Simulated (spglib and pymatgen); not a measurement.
Simulated powder pattern, Fe Kα, λ = 1.93735 Å (kinematic, ideal powder, no thermal factors, no anomalous dispersion; the 14 strongest lines at most, above 1 %, up to 2θ = 90°):

```json
[
 {"2θ (°)": "13.62", "I/Imax (%)": "52"},
 {"2θ (°)": "27.44", "I/Imax (%)": "17"},
 {"2θ (°)": "35.20", "I/Imax (%)": "13"},
 {"2θ (°)": "37.91", "I/Imax (%)": "100"},
 {"2θ (°)": "41.68", "I/Imax (%)": "18"},
 {"2θ (°)": "45.20", "I/Imax (%)": "34"},
 {"2θ (°)": "55.67", "I/Imax (%)": "23"},
 {"2θ (°)": "63.17", "I/Imax (%)": "32"},
 {"2θ (°)": "68.46", "I/Imax (%)": "24"},
 {"2θ (°)": "70.19", "I/Imax (%)": "8.3"},
 {"2θ (°)": "76.09", "I/Imax (%)": "14"},
 {"2θ (°)": "78.56", "I/Imax (%)": "18"},
 {"2θ (°)": "81.03", "I/Imax (%)": "7.4"},
 {"2θ (°)": "83.45", "I/Imax (%)": "7.3"}
]
```

Task: To which candidate does the pattern belong?
A) RbCNO, Ima2 (No. 46), a = 7.5322 Å, b = 6.3857 Å, c = 6.4116 Å, α = β = γ = 90.00°
B) Y2C(NO)2, P-3m1 (No. 164), a = b = 3.6990 Å, c = 8.1689 Å, α = β = 90.00°, γ = 120.00°
C) CsCNO, Ima2 (No. 46), a = 8.0917 Å, b = 6.6672 Å, c = 6.6852 Å, α = β = γ = 90.00°
D) Tm2C(NO)2, P-3m1 (No. 164), a = b = 3.6641 Å, c = 8.1348 Å, α = β = 90.00°, γ = 120.00°

Result: B, Y2C(NO)2, P-3m1 (No. 164), a = b = 3.6990 Å, c = 8.1689 Å, α = β = 90.00°, γ = 120.00°

Other candidates: CsCNO, DFT-relaxed, Materials Project mp-1225916; Tm2C(NO)2, DFT-relaxed, Materials Project mp-13039; RbCNO, DFT-relaxed, Materials Project mp-1219568.

Coordinates from mp-546864 of the Materials Project (computed, not measured). Analysis: spglib and pymatgen, 0.01 Å.
